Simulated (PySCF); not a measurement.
Gas-phase reaction: 2 AlH + 3 Cl₂ + N₂ + 2 H₂ → 2 AlCl₃.NH₃

Computed with PySCF (xtb for GFN2) and rigid-rotor harmonic-oscillator thermochemistry at 1 bar. † marks an energy on the PBE0/def2-TZVP geometry and frequencies; other levels use their own. 6-31G* has spherical d functions here. All species are closed-shell singlets. B3LYP is the form with VWN-RPA correlation. Adducts (AlCl₃.NH₃) have no counterpoise correction, and HF, PBE, BLYP, B3LYP and PBE0 lack dispersion. The harmonic model lacks anharmonicity and excited electronic states, which grow with temperature; levels with a mode under 35 cm⁻¹ are left out. Soft modes under 120 cm⁻¹ make the harmonic entropy rough for AlCl₃.NH₃.

ΔH° and ΔS° at 298 K: B3LYP/6-31G* -2007 kJ, -746 J/K; GFN2-xTB -2105 kJ, -731 J/K; HF/6-31G* -2095 kJ, -759 J/K; PBE0/def2-SVP† -2197 kJ, -752 J/K; PBE0/def2-TZVP -2081 kJ, -752 J/K.

With the heat capacities included, give log10 K (1 bar) at 500, 800, 1200, 1600, 1800 K from B3LYP/6-31G*, GFN2-xTB, HF/6-31G*, PBE0/def2-SVP†, PBE0/def2-TZVP.


```
T (K)  B3LYP/6-31G*  GFN2-xTB  HF/6-31G*  PBE0/def2-SVP†  PBE0/def2-TZVP
-----  ------------  --------  ---------  --------------  --------------
500           170.5     181.7      179.1           190.2           178.0
800            91.9      99.3       96.9           104.0            96.4
1200           48.3      53.7       51.4            56.4            51.3
1600           26.7      31.1       28.8            32.7            28.9
1800           19.5      23.6       21.3            24.8            21.5
```
